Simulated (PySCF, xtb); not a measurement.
Bonds broken one at a time in the series HS-X. Gas-phase values, no solvent. One relaxed conformer stands for each flexible species; it need not be the lowest. Strings in code marks are SMILES.

Quantity: homolytic bond dissociation enthalpy at 298 K (no spin–orbit term), in kcal/mol. Enthalpy corrections at 298 K come from GFN2-xTB frequencies (xtb).

A: O–S bond of `OS` (H–O–S–H torsion 91°), giving `[OH]` and `[SH]`
B: C–C bond of `CC(C)S` (C–C–S–H torsion 56°), giving `C[CH]S` (C–C–S–H torsion 24°) and `[CH3]`
C: C–S bond of `O=CS` (O–C–S–H torsion 0°), giving `[CH]=O` and `[SH]`
D: S–S bond of `SS` (H–S–S–H torsion 90°), giving `[SH]` and `[SH]`
E: Si–S bond of `[SiH3]S`, giving `[SH]` and `[SiH3]`
F: C–S bond of `O=C(O)S` (S–C–O–H torsion -180°, O–C–S–H torsion 180°), giving `O=[C]O` (O–C–O–H torsion 0°) and `[SH]`

**Question.** Rank these by homolytic bond dissociation enthalpy at 298 K (no spin–orbit term) (lowest first), as PBE-D3(BJ)/def2-TZVP // B3LYP-D3(BJ)/def2-TZVP (PySCF) gives it.

**Answer.** D (69.9 kcal/mol), A (76.1 kcal/mol), C (79.5 kcal/mol), B (80.6 kcal/mol), F (81.2 kcal/mol), E (87.4 kcal/mol)
